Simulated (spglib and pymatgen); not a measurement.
# GdAg₂: a form to analyse

```cif
data_Ag4Gd2
_chemical_formula_sum 'Gd2 Ag4'
_space_group_name_H-M_alt 'I4/mmm'
_space_group_IT_number 139
_space_group_name_Hall '-I 4 2'
_cell_length_a 3.73978
_cell_length_b 3.73978
_cell_length_c 9.33912
_cell_angle_alpha 90.000
_cell_angle_beta 90.000
_cell_angle_gamma 90.000
loop_
_atom_site_label
_atom_site_type_symbol
_atom_site_symmetry_multiplicity
_atom_site_Wyckoff_symbol
_atom_site_fract_x
_atom_site_fract_y
_atom_site_fract_z
_atom_site_occupancy
Gd1 Gd 2 a 0.00000 0.00000 0.00000 1
Ag1 Ag 4 e 0.00000 0.00000 0.32718 1
```

Question: List the strongest reflections for Cu Kα radiation (λ = 1.54184 Å).

Answer: Simulated powder pattern, Cu Kα, λ = 1.54184 Å (kinematic, ideal powder, no thermal factors, no anomalous dispersion; the 30 strongest lines at most, above 1 %, up to 2θ = 90°):

| 2θ (°) | I/Imax (%) | hkl |
|---|---|---|
| 25.66 | 4.4 | (101) |
| 33.90 | 67 | (110) |
| 37.59 | 100 | (103) |
| 48.70 | 24 | (200) |
| 52.27 | 1.6 | (114) |
| 55.85 | 1.3 | (211) |
| 59.38 | 6.2 | (006) |
| 63.10 | 42 | (213) |
| 70.16 | 15 | (116) |
| 71.33 | 7.3 | (220) |
| 80.24 | 10 | (206) |
| 81.37 | 10 | (310) |
| 83.54 | 9.6 | (303) |

Structure: Materials Project mp-19783, relaxed with DFT. (spglib and pymatgen; tolerance 0.01 Å.)
